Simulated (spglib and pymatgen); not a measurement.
# Er: a form to analyse

Given:

```xyz
3
Lattice="1.7741 1.0243 8.4991 -1.7741 1.0243 8.4991 0.0000 -2.0485 8.4991" Properties=species:S:1:pos:R:3 pbc="T T T"
Er     1.7741     1.0243     8.4991
Er     0.0000     0.0000    19.8343
Er     0.0000     0.0000     5.6629
```

Problem. Find the space group, the conventional cell and the occupied Wyckoff positions.

Solution. Trigonal, point group -3m, Pearson symbol hR3; the primitive cell holds 3 atoms. Sites, in one of the equivalent choices of origin:

Space group R-3m, hexagonal axes (No. 166); a = b = 3.548 Å, c = 25.497 Å, α = β = 90.00°, γ = 120.00°

```tsv
atom	site	symmetry	x	y	z
Er	3a	-3m	0.0000	0.0000	0.0000
Er	6c	3m	0.0000	0.0000	0.2221
```

Coordinates from mp-1184115 of the Materials Project (computed, not measured). By spglib and pymatgen, symprec 0.01 Å.
